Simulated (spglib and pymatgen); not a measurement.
Simulated powder pattern, Fe Kα, λ = 1.93735 Å (kinematic, ideal powder, no thermal factors, no anomalous dispersion; the 14 strongest lines at most, above 1 %, up to 2θ = 90°):

```tsv
2θ (°)	I/Imax (%)
14.07	74
30.14	28
39.22	39
46.80	58
49.12	29
51.34	98
54.59	15
55.63	100
56.67	73
62.66	11
65.51	18
81.73	12
84.31	9.0
86.92	11
```

Task: Pick the candidate that matches the pattern.
A. HfTaFe4, P-3m1 (No. 164), a = b = 4.8653 Å, c = 7.9460 Å, α = β = 90.00°, γ = 120.00°
B. HfTiFe4, P-3m1 (No. 164), a = b = 4.8782 Å, c = 7.9067 Å, α = β = 90.00°, γ = 120.00°
C. ZrTiFe4, P-3m1 (No. 164), a = b = 4.9119 Å, c = 7.9367 Å, α = β = 90.00°, γ = 120.00°
D. TiFe2O5, C2/m (No. 12), a = 22.3139 Å, b = 3.8031 Å, c = 9.9370 Å, α = γ = 90.00°, β = 115.55°

Result: B, HfTiFe4, P-3m1 (No. 164), a = b = 4.8782 Å, c = 7.9067 Å, α = β = 90.00°, γ = 120.00°

Other candidates: ZrTiFe4, DFT-relaxed, Materials Project mp-1215291; TiFe2O5, DFT-relaxed, Materials Project mp-559280; HfTaFe4, DFT-relaxed, Materials Project mp-1224427.

Structure: Materials Project mp-1224401, relaxed with DFT. By spglib and pymatgen, symprec 0.01 Å.
